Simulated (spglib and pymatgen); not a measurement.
**CeSiGeRh₂ in I4mm**

```cif
data_Ce2Ge2Rh4Si2
_chemical_formula_sum 'Ce2 Si2 Ge2 Rh4'
_space_group_name_H-M_alt 'I4mm'
_space_group_IT_number 107
_space_group_name_Hall 'I 4 -2'
_cell_length_a 4.13490
_cell_length_b 4.13490
_cell_length_c 10.30433
_cell_angle_alpha 90.000
_cell_angle_beta 90.000
_cell_angle_gamma 90.000
loop_
_atom_site_label
_atom_site_type_symbol
_atom_site_symmetry_multiplicity
_atom_site_Wyckoff_symbol
_atom_site_fract_x
_atom_site_fract_y
_atom_site_fract_z
_atom_site_occupancy
Ce1 Ce 2 a 0.00000 0.00000 0.99873 1
Si1 Si 2 a 0.00000 0.00000 0.37250 1
Ge1 Ge 2 a 0.00000 0.00000 0.61848 1
Rh1 Rh 4 b 0.00000 0.50000 0.25514 1
```

Task: How many optical modes are there at Γ, of which symmetry, and which show in IR and Raman spectra?

Result: Point group 4mm, 5 atoms in the primitive cell, 15 modes. Γ = 4A1 + B1 + 5E. Acoustic: A1 + E. IR active: 3A1 + 4E. Raman active: 3A1 + B1 + 4E. Silent: none. (Labels as in phonopy's character tables, standard setting.)

Coordinates from mp-1226517 of the Materials Project (computed, not measured). (spglib and pymatgen; tolerance 0.01 Å.)
